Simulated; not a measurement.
Input and output of a self-consistent single point for CoO (R3m, 4 atoms in the cell) (unnamed code).

Level of theory: PBE (plane waves, PAW; the unnamed code).

```xyz
4
Lattice="4.2387 2.1193 2.1193 2.1193 4.2387 2.1193 2.1193 2.1193 4.2387" Properties=species:S:1:pos:R:3 pbc="T T T"
Co     0.0289     0.0289     0.0289
Co     4.2387     4.2387     4.2387
O      2.1193     2.1193     2.1193
O      6.3580     6.3580     6.3580
```
Moments meant for the start (each program seeds them in its own way; μB, in the order of the atoms Co Co O O): 3.0 -3.0 0.0 0.0.

Reference input (self-consistent single point, DFT, PBE, plane waves, default PAW files): basis.ecutwfc = 420 eV; kpoints.mp_grid.grid = 10 10 10; hamiltonian.xc = pbe; hamiltonian.pseudopotentials = {kind: paw} (the program's default PAW files); magnetization.spin_polarized = true; scf.occupations.method = fermi_dirac; scf.occupations.width = 0.05 eV. This run's input differs from it in these lines:

Input for the unnamed code:
```diff
@@ -14,3 +14,3 @@
   mp_grid:
-    grid: [10, 10, 10]
+    grid: [16, 16, 16]
 hamiltonian:
@@ -24,3 +24,3 @@
     method: fermi_dirac
-    width: 0.05
+    width: 0.02
 output:
```

Output, abridged:

```
SCF iter   1: F=—  HF=-11383.067199 eV  |F-HF|=—  |Δ(HF+E_count)|=         —  Δρ=1.05e-1 (↑1.05e-1 ↓1.05e-1)  dr2=9.93e0  dr2_m=7.09e-1  M=0.002 μB ∫|m|=4.655 μB  β_m=0.30  ethr=3.10e-3  ⟨swp⟩=5.0  Hψ=98773  notcnv=0
Mixer restart at iter 1: flushing history
all-band conjugate gradients solve this SCF's bands
preconditioner: auto → Kerker (q_TF=auto, 2.816 Å⁻¹)
spin=Collinear: Kerker preconditioning applied to the charge; magnetization (m = ρ↑ − ρ↓) channel mixes plain (no charge-response kernel on spin).
   [... lines left out ...]
SCF iter  24: F=—  HF=-11384.481627 eV  |F-HF|=—  |Δ(HF+E_count)|=   7.09e-9  Δρ=3.02e-6 (↑3.02e-6 ↓2.40e-6)  dr2=8.91e-9  dr2_m=6.57e-10  M=0.010 μB ∫|m|=5.118 μB  β_m=0.92  ethr=3.27e-10  ⟨swp⟩=2.0  Hψ=44343  notcnv=0  defer=2917
SCF iter  25: F=-11384.481627 eV  HF=-11384.481627 eV  |F-HF|=9.36e-9  |Δ(HF+E_count)|=  3.06e-10  Δρ=4.27e-6 (↑3.67e-6 ↓4.27e-6)  dr2=1.15e-8  dr2_m=2.93e-9  M=0.010 μB ∫|m|=5.118 μB  ethr=1.94e-11  ⟨swp⟩=6.6  Hψ=111658  notcnv=0
SCF 1 converged in 25 iterations: F = -11384.481627 eV  dr2 = 1.15e-8
Magnetization: 0.0096 μB (23.0048 up, 22.9952 down)
Absolute magnetization: 5.1187 μB (∫|ρ↑−ρ↓|, with the PAW one-centre terms)
Spin contamination: 2.5845 ħ² per cell (⟨S²⟩ above its minimum at these occupations)
Per-site moments (μB) at R_I (Å): [(2.361647439367324, 0.8624892343585241), (-2.3656817430385173, 0.874231875), (-0.010149871829935878, 0.874231875), (0.011957938720183942, 0.8624892343585241)]
Free energy (F): -11384.481627 eV
Internal energy: -11384.472323 eV  (E = F + TS)
E sigma→0 (E₀):  -11384.476975 eV
Entropy (-TS):   -0.009303 eV (-2.326 meV/atom)
Fermi energy:    14.196001 eV
--- Forces (eV/Å), atoms counted from 1 ---
  atom   1  Co    -0.30479857    -0.30479857    -0.30479857
  atom   2  Co     0.17136274     0.17136274     0.17136274
  atom   3  O      0.07758200     0.07758200     0.07758200
  atom   4  O      0.05585056     0.05585056     0.05585056
--- Stress (GPa, compression-positive) ---
       -0.845998       3.105764       3.105764
        3.105764      -0.845998       3.105764
        3.105764       3.105764      -0.845998
  P = ⅓ Tr σ = -0.8460 GPa (-8.460 kbar)
  The stress holds the Pulay correction. Without it, at fixed plane waves, as pw.x and ABINIT print it: P = -1.5931 GPa
```

The run converged in 25 iterations. Against the reference run the free energy rises by 5.9 meV/atom, the pressure goes from -1.19 to -0.85 GPa and the largest force goes from 0.546 to 0.528 eV/Å.

The starting cell has typed, rounded lattice constants, without a prior relaxation at this level. Its lattice was rescaled by up to half a per cent. One atom was moved a little off its site on purpose. The magnetic order is the one reached from the typed start; others were not searched systematically. The unnamed code's pressure includes its estimate of the finite-basis (Pulay) stress. Without the estimate this run gives -1.59 GPa.

Cost on one core of a shared machine: roughly 3 min.
